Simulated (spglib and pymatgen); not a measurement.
Space group P2₁/m (No. 11); a = 4.7020 Å, b = 8.7836 Å, c = 9.2116 Å, α = 90.00°, β = 97.42°, γ = 90.00°

```json
[
 {"atom": "Li", "site": "2a", "symmetry": "-1", "x": "0.0000", "y": "0.0000", "z": "0.0000"},
 {"atom": "Mn", "site": "4f", "symmetry": "1", "x": "0.0353", "y": "0.0645", "z": "0.3321"},
 {"atom": "P", "site": "2e", "symmetry": "m", "x": "0.3296", "y": "0.2500", "z": "0.8240"},
 {"atom": "P", "site": "2e", "symmetry": "m", "x": "0.5999", "y": "0.2500", "z": "0.5373"},
 {"atom": "P", "site": "2e", "symmetry": "m", "x": "0.4560", "y": "0.2500", "z": "0.1392"},
 {"atom": "O", "site": "4f", "symmetry": "1", "x": "0.1590", "y": "0.1035", "z": "0.8171"},
 {"atom": "O", "site": "2e", "symmetry": "m", "x": "0.7486", "y": "0.2500", "z": "0.2345"},
 {"atom": "O", "site": "4f", "symmetry": "1", "x": "0.2286", "y": "0.6040", "z": "0.4816"},
 {"atom": "O", "site": "2e", "symmetry": "m", "x": "0.3030", "y": "0.2500", "z": "0.4470"},
 {"atom": "O", "site": "4f", "symmetry": "1", "x": "0.2813", "y": "0.1046", "z": "0.1514"},
 {"atom": "O", "site": "2e", "symmetry": "m", "x": "0.4479", "y": "0.7500", "z": "0.0274"},
 {"atom": "O", "site": "2e", "symmetry": "m", "x": "0.4452", "y": "0.7500", "z": "0.2900"}
]
```

Generate every atomic position in the conventional cell.

32 atoms, in fractional coordinates:

```tsv
atom	x	y	z
Li	0.0000	0.0000	0.0000
Li	0.0000	0.5000	0.0000
Mn	0.0353	0.0645	0.3321
Mn	0.0353	0.4355	0.3321
Mn	0.9647	0.5645	0.6679
Mn	0.9647	0.9355	0.6679
P	0.3296	0.2500	0.8240
P	0.6704	0.7500	0.1760
P	0.4001	0.7500	0.4627
P	0.5999	0.2500	0.5373
P	0.4560	0.2500	0.1392
P	0.5440	0.7500	0.8608
O	0.1590	0.1035	0.8171
O	0.1590	0.3965	0.8171
O	0.8410	0.6035	0.1829
O	0.8410	0.8965	0.1829
O	0.2514	0.7500	0.7655
O	0.7486	0.2500	0.2345
O	0.2286	0.6040	0.4816
O	0.2286	0.8960	0.4816
O	0.7714	0.1040	0.5184
O	0.7714	0.3960	0.5184
O	0.3030	0.2500	0.4470
O	0.6970	0.7500	0.5530
O	0.2813	0.1046	0.1514
O	0.2813	0.3954	0.1514
O	0.7187	0.6046	0.8486
O	0.7187	0.8954	0.8486
O	0.4479	0.7500	0.0274
O	0.5521	0.2500	0.9726
O	0.4452	0.7500	0.2900
O	0.5548	0.2500	0.7100
```

Structure: Materials Project mp-26977, relaxed with DFT. Analysis: spglib and pymatgen, 0.01 Å.
